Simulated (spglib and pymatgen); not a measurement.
Simulated powder pattern, Cu Kα, λ = 1.54184 Å (kinematic, ideal powder, no thermal factors, no anomalous dispersion; the 14 strongest lines at most, above 1 %, up to 2θ = 90°):

| 2θ (°) | I/Imax (%) |
|---|---|
| 28.39 | 99 |
| 28.76 | 100 |
| 40.86 | 56 |
| 50.27 | 25 |
| 50.50 | 44 |
| 51.18 | 20 |
| 58.75 | 16 |
| 59.56 | 17 |
| 66.70 | 18 |
| 67.28 | 18 |
| 80.91 | 11 |
| 81.09 | 13 |
| 81.62 | 10 |
| 82.51 | 10 |

**Question.** Pick the candidate that matches the pattern.
A) BaCeO3, Pm-3m (No. 221), a = b = c = 4.4742 Å, α = β = γ = 90.00°
B) BaCeO3, Imma (No. 74), a = 6.2303 Å, b = 8.7747 Å, c = 6.3022 Å, α = β = γ = 90.00°
C) BaTiO3, Amm2 (No. 38), a = 3.9833 Å, b = 5.7252 Å, c = 5.7507 Å, α = β = γ = 90.00°
D) BaCeO3, R-3c, hexagonal axes (No. 167), a = b = 6.2869 Å, c = 15.1138 Å, α = β = 90.00°, γ = 120.00°

**Answer.** D, BaCeO3, R-3c, hexagonal axes (No. 167), a = b = 6.2869 Å, c = 15.1138 Å, α = β = 90.00°, γ = 120.00°

Other candidates: BaTiO3, DFT-relaxed, Materials Project mp-5777; BaCeO3, DFT-relaxed, Materials Project mp-5663; BaCeO3, DFT-relaxed, Materials Project mp-3316.

Structure: Materials Project mp-4900, relaxed with DFT. Analysis: spglib and pymatgen, 0.01 Å.
